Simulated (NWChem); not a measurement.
Molecule: C3H6OSi; SMILES C=C1C[SiH2]O1

```xyz
11

C      0.1536     2.2154     0.0000
C      0.0203     0.8901     0.0000
C     -1.2224     0.0073     0.0000
Si     0.0576    -1.3739     0.0000
O      1.0789     0.0007     0.0000
H     -0.7300     2.8540     0.0000
H      1.1447     2.6726     0.0000
H     -1.8509     0.1192     0.8958
H     -1.8509     0.1192    -0.8958
H      0.2087    -2.2175     1.2183
H      0.2087    -2.2175    -1.2183
```
Atoms are numbered in this order, from 1.

Computed with NWChem. Pople sets run with spherical d functions. STO-3G and 3-21G are far too small for this property and stand as cheap habits. Structure relaxed at the PBE0/def2-SVP level. B3LYP is NWChem's, with the RPA form of VWN correlation. GIAO values for the isolated, static molecule; σ is the absolute isotropic shielding, δ = σ(reference) − σ with the isolated reference molecule computed at the same levels (13C: tetramethylsilane, 1H: tetramethylsilane, 29Si: tetramethylsilane).

For level B3LYP/6-31G*:

```
Property     Result
-----------  ------
δ C2 (ppm)    154.6
δ C3 (ppm)     21.1
δ Si4 (ppm)    29.4
δ H6 (ppm)     3.68
δ H7 (ppm)     4.20
δ H8 (ppm)     2.42
δ H10 (ppm)    5.71
```

**Question.** What are these values for level Hartree-Fock/STO-3G?

**Answer.** 
| Quantity | Value |
|---|---|
| δ C2 (ppm) | 148.2 |
| δ C3 (ppm) | 22.5 |
| δ Si4 (ppm) | 10.6 |
| δ H6 (ppm) | 4.29 |
| δ H7 (ppm) | 4.66 |
| δ H8 (ppm) | 1.38 |
| δ H10 (ppm) | 2.84 |
